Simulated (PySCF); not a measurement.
Gas-phase reaction: 3 ICl + AlCl = AlI3 + 4 Cl

Computed with PySCF and rigid-rotor harmonic-oscillator thermochemistry at 1 bar. † marks an energy on the PBE0/def2-TZVP geometry and frequencies. CCSD(T) freezes the core. Open shells (unrestricted): Cl (multiplicity 2, electronic degeneracy 6); the rest are closed-shell singlets. Spin-orbit splitting is ignored; it lowers the true energy and changes the entropy of Cl. B3LYP is the form with VWN-RPA correlation. I: scalar-relativistic def2 core potential, no spin-orbit coupling. CCSD(T) isn't extrapolated to the basis-set limit; its ΔH°(298 K) is 120.5 kJ in def2-SVP and 216.9 kJ in def2-TZVPP. The harmonic model lacks anharmonicity and excited electronic states, which grow with temperature; levels with a mode under 35 cm⁻¹ are left out. Soft modes under 120 cm⁻¹ make the harmonic entropy rough for AlI3.

| level | ΔE electronic, kJ | ΔH°(298 K), kJ | ΔS°(298 K), J/K | ΔG°(600 K), kJ |
|---|---|---|---|---|
| B3LYP/def2-TZVP† | 281 | 284 | 78 | 236 |
| CCSD(T)/def2-TZVPP† | 213 | 217 | 78 | 168 |
| PBE/def2-TZVP† | 343 | 347 | 78 | 298 |
| PBE0/def2-QZVP† | 283 | 287 | 78 | 238 |
| LDA/def2-TZVP† | 456 | 459 | 78 | 410 |
| ωB97X-V/def2-TZVP† | 263 | 267 | 78 | 218 |
ΔH° is lowest at CCSD(T)/def2-TZVPP† and highest at LDA/def2-TZVP†. No reference value is set beside these.
